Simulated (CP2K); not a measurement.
Consider aminoketene at its PBE geometry (Å).

```xyz
7

N    -1.1584   -0.1403    0.0696
C     0.0816    0.5477   -0.2150
C     1.2585   -0.0354   -0.0206
O     2.2870   -0.5876    0.1562
H    -1.2507   -1.0156   -0.4458
H    -1.2810   -0.3336    1.0639
H     0.0630    1.5648   -0.6083
```

Method: CP2K XAS_TDP, all-electron GAPW, PBEh(45%), aug-cc-pVDZ, TDA, no relativity.

**Question.** Predict the bright core excitations at the C K edge.

Leading lines: C2 283.71 eV and C3 281.94 eV. The leading line of an atom is its first one with 35 % of the strongest within 2.5 eV of its lowest line over the strength cut. 

The first six lines of each atom with a strength over 0.0015:

```csv
atom,energy (eV),states,"strength, one atom"
"C2 (bonded to C, N and H)",282.46,1,0.0016
,283.71,1,0.0408
,284.95,1,0.0036
,285.42,1,0.0070
,286.35,1,0.0080
,287.20,1,0.0017
C3 (bonded to C and O),281.94,1,0.0740
,285.16,1,0.0695
,288.34,1,0.0017
,293.97,1,0.0057
,295.57,1,0.0044
,296.56,1,0.0120
```

Lines are vertical, at one geometry, with no vibrational structure. Without a correction of the core level, line positions, and the gaps between valence and Rydberg lines, follow the share of exact exchange. At this level such K lines come out 3 to 6 eV under measured ones. These values hold no scalar relativity, about 0.1 eV for C 1s. Rydberg lines, and the discretised continuum above threshold, depend on the basis and the box.

Run time: 55 s on 2 threads of Arm Neoverse V1, shared host (CP2K, core-level spectrum, PBEh(45%), all-electron, C2H3NO, 7 atoms, basis aug-cc-pVDZ).

[Banner, clock and machine lines of the logs are left out without a mark of their own.]

[Logs are printed without paths, hosts, clocks, repeated set-up lines and the standing remarks that a program may print on its own settings, such as how far it seeks lower states.]

[Hosts, paths, dates, database ids (printed as entryN), source tags and the programs' standing remarks are cut or masked in the printed files.]
